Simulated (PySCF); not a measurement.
Gas-phase reaction: 3 GaH2Cl = 2 GaH + GaCl3 + 4 H

Computed with PySCF and rigid-rotor harmonic-oscillator thermochemistry at 1 bar. † marks an energy on the PBE0/def2-TZVP geometry and frequencies; other levels use their own. MP2 and CCSD(T) freeze the core. 6-31G* has spherical d functions here. Open shells (unrestricted): H (multiplicity 2); the rest are closed-shell singlets. Ga: all electrons, no relativistic terms. GaH2Cl, GaH: computed as isolated molecules; such fragments, hydroxides, amides, oligomers or adducts are transient or little studied in the gas. MP2 isn't extrapolated to the basis-set limit. CCSD(T) isn't extrapolated to the basis-set limit.

| level | ΔH°(298 K), kJ |
|---|---|
| CCSD(T)/def2-SVP† | [?] |
| HF/6-31G* | 846 |
| HF/def2-TZVP† | 846 |
| MP2/def2-TZVPP† | [?] |
| PBE/def2-TZVP† | 1018 |
| PBE0/def2-QZVP† | [?] |
| PBE0/def2-TZVP | 1037 |
| ωB97X-V/def2-TZVP† | [?] |

Task: Fill in the missing entries.

Result: 
- CCSD(T)/def2-SVP†, ΔH°(298 K), kJ: 1015
- MP2/def2-TZVPP†, ΔH°(298 K), kJ: 1046
- PBE0/def2-QZVP†, ΔH°(298 K), kJ: 1043
- ωB97X-V/def2-TZVP†, ΔH°(298 K), kJ: 1077
